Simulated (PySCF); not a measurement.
Gas-phase reaction: 3 H3SiCCH + 3 CH3NH2 ⇌ trisilylamine + 2 NH3 + 3 C3H4 (allene)

Computed with PySCF and rigid-rotor harmonic-oscillator thermochemistry at 1 bar. † marks an energy on the PBE0/def2-TZVP geometry and frequencies; other levels use their own. 6-31G* has spherical d functions here. All species are closed-shell singlets. B3LYP is the form with VWN-RPA correlation.

PBE0/def2-SVP† gives ΔH°(298 K) = -254 kJ.

**Question.** What do HF/6-31G*, BLYP/def2-TZVP†, B3LYP/def2-TZVP† give?

**Answer.** HF/6-31G*: -189 kJ; BLYP/def2-TZVP†: -267 kJ; B3LYP/def2-TZVP†: -266 kJ. For scale, ΔH°(298 K) is -254 kJ at this level, -266 kJ at ωB97M-V/def2-TZVP†, and runs from -316 to -185 kJ over the 17 levels computed.
